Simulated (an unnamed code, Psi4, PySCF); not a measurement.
isopropyl alcohol (C3H8O), singlet, geometry from GFN2-xTB. Base run: CCSD(T)/STO-3G run with PySCF.

Input for PySCF:
```python
from pyscf import gto, scf, cc

mol = gto.Mole()
mol.atom = '''
    O     0.01565662    1.36964409   -0.14121282
    C    -0.00415207    0.04843681    0.36666622
    H     0.87015861    1.76729649    0.05629399
    H     0.00798446    0.08449752    1.47036075
    C    -1.30897925   -0.58995783   -0.09524121
    C     1.20696879   -0.75039397   -0.11491209
    H    -1.32488141   -0.64502285   -1.18041357
    H     1.22241289   -0.77763018   -1.20224457
    H    -2.14808903    0.01795062    0.23068122
    H     2.13254859   -0.29510895    0.23533859
    H    -1.40790462   -1.58940028    0.31842772
    H     1.15949281   -1.76824509    0.26218081
'''
mol.basis = 'sto-3g'
mol.verbose = 4
mol.build()

mf = scf.RHF(mol)
mf.kernel()

mycc = cc.CCSD(mf)
mycc.kernel()
et = mycc.ccsd_t()
print('E(CCSD(T)) = %.10f' % (mycc.e_tot + et))
```

The same geometry, method and basis name were run in the unnamed code and Psi4 and PySCF, at each program's defaults and at the settings that a row names. The base is PySCF at its defaults. Differences at the defaults can come from grids, fitting, cores and function types together.

| code and settings | ΔE vs base (mEh) | basis functions | E (Eh) | SCF cycles |
|---|---|---|---|---|
| PySCF, defaults (exact integrals, spherical functions, all electrons correlated) | 0.000 | 28 | -190.96610 | 8 |
| Psi4, defaults (exact integrals, spherical functions, all electrons correlated) | 0.000 | 28 | -190.96610 | 10 |
| unnamed code, defaults (factorised integrals, spherical functions, frozen core) | 1.416 | 28 | -190.96469 | - |
| PySCF, frozen core | 1.397 | 28 | -190.96471 | 8 |
| Psi4, exact integrals, spherical functions, frozen core | 1.397 | 28 | -190.96471 | 10 |
| unnamed code, high accuracy, frozen core | 1.397 | 28 | -190.96471 | - |
